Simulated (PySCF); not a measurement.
PySCF job for CCl2F2, SMILES FC(F)(Cl)Cl, PBE-D3(BJ)/def2-SVP. Geometry optimised at PBE-D3(BJ)/def2-SVP.

```python
import numpy as np
from pyscf import gto, scf, dft, df
from pyscf.hessian import thermo

mol = gto.M(
    atom='''
    F     0.00000000   -1.08439516    1.13144115
    C     0.00000000    0.00000000    0.34846049
    F     0.00000000    1.08439515    1.13144116
    Cl   -1.47225193    0.00000000   -0.66049129
    Cl    1.47225193    0.00000000   -0.66049129
    ''',
    basis='def2-SVP',
    charge=0,
    spin=0,
    max_memory=1600,
    verbose=3,
)
mf = dft.RKS(mol, xc='pbe').density_fit(auxbasis='def2-universal-jkfit')
mf.disp = 'd3bj'
mf.grids.level = 3
mf.conv_tol = 1e-11
mf.max_cycle = 100
mf.kernel()

# [left out here: the lines that compute and print the analytic Hessian (its translational invariance restored by hand, since the grid's response is missing), thermochemistry and intensities]
```

Log of the run:

```
converged SCF energy = -1157.1101469502

WARN: DFTD3 does not support analytical Hessian, using finite difference


WARN: Mole.unit (angstrom) is changed to Bohr

Mode                                 0                   1                   2
Irrep
Freq [cm^-1]                      250.8285            309.2706            417.0809
Reduced mass [au]                  27.6626             21.2163             25.9101
Force const [Dyne/A]                1.0254              1.1956              2.6556
Char temp [K]                     360.8863            444.9715            600.0866
Normal mode                   x     y     z       x     y     z       x     y     z
       0   F                -0.00 -0.01 -0.08   -0.14 -0.00 -0.00   -0.11  0.00  0.00
       1   C                -0.00 -0.00 -0.06    0.00  0.00 -0.00   -0.00 -0.00  0.00
       2   F                -0.00  0.01 -0.08    0.14  0.00 -0.00   -0.11 -0.00  0.00
       3  Cl                -0.09  0.00  0.05    0.00 -0.06  0.00    0.06  0.00  0.07
       4  Cl                 0.09  0.00  0.05    0.00  0.06  0.00    0.06  0.00 -0.07
Mode                                 3                   4                   5
Irrep
Freq [cm^-1]                      426.2014            438.7087            653.1720
Reduced mass [au]                  18.6698             25.8692             17.9933
Force const [Dyne/A]                1.9981              2.9335              4.5229
Char temp [K]                     613.2089            631.2042            939.7691
Normal mode                   x     y     z       x     y     z       x     y     z
       0   F                -0.00  0.05 -0.12    0.00  0.06  0.08    0.00 -0.13  0.02
       1   C                -0.00  0.12  0.00    0.00 -0.00  0.01   -0.00  0.00  0.13
       2   F                -0.00  0.05  0.12    0.00 -0.06  0.08    0.00  0.13  0.02
       3  Cl                -0.00 -0.05 -0.00   -0.08  0.00 -0.05   -0.03 -0.00 -0.03
       4  Cl                 0.00 -0.05 -0.00    0.08  0.00 -0.05    0.03 -0.00 -0.03
Mode                                 6                   7                   8
Irrep
Freq [cm^-1]                      857.2718           1094.9931           1176.5362
Reduced mass [au]                  12.6936             13.6592             13.3513
Force const [Dyne/A]                5.4963              9.6494             10.8889
Char temp [K]                    1233.4233           1575.4513           1692.7736
Normal mode                   x     y     z       x     y     z       x     y     z
       0   F                 0.04  0.00  0.00   -0.00 -0.06  0.07   -0.00  0.07 -0.05
       1   C                -0.27 -0.00 -0.00    0.00 -0.00 -0.24    0.00 -0.25  0.00
       2   F                 0.04  0.00  0.00   -0.00  0.06  0.07   -0.00  0.07  0.05
       3  Cl                 0.03 -0.00  0.01    0.00  0.00  0.00   -0.00  0.00 -0.00
       4  Cl                 0.03  0.00 -0.01   -0.00  0.00  0.00    0.00  0.00 -0.00
temperature 298.1500 [K]
pressure 101325.00 [Pa]
Rotational constants [GHz] 4.02019 2.54781 2.15323
Symmetry number 2
Zero-point energy (ZPE) 0.01281 [Eh]   33639.368 [J/mol]
                           tot       elec      trans        rot        vib
Entropy [J/mol/K]       302.597      0.000    168.548    107.539     26.510
Cv [J/mol/K]             65.265      0.000     12.472     12.472     40.321
Cp [J/mol/K]             73.579      0.000     20.786     12.472     40.321
Internal energy [J/mol]                      3718.434   3718.434  38852.585
Internal energy [Eh]   -1157.09252  -1157.11015
Enthalpy [J/mol]                             6197.391   3718.434  38852.585
Enthalpy [Eh]          -1157.09157
Gibbs free energy [J/mol]                  -44055.174 -28344.173  30948.608
Gibbs free energy [Eh] -1157.12593
static polarisability / bohr^3: [[39.474 -0.     0.   ]
 [-0.    21.841  0.   ]
 [-0.     0.    28.1  ]]
largest difference of analytic and finite-field dipole derivatives / e: 0.0004539330466437619
mode   freq/cm-1   IR/(km/mol)   Raman/(A^4/amu)   depolarisation
   1      250.83         0.002             3.796            0.645
   2      309.27         0.000             1.732            0.750
   3      417.08         1.393             4.006            0.750
   4      426.20         0.725             2.189            0.750
   5      438.71         1.015             7.494            0.200
   6      653.17        16.133             5.100            0.000
   7      857.27       408.101             0.976            0.750
   8     1094.99       319.336             0.962            0.236
   9     1176.54       244.637             0.192            0.750
max |gradient| / (hartree/bohr): 0.0002544866984253546
APT charges: [-0.5618  1.8222 -0.5618 -0.3493 -0.3493]
```

The calculation finished and met its thresholds.

Cost: roughly 80 core-seconds.
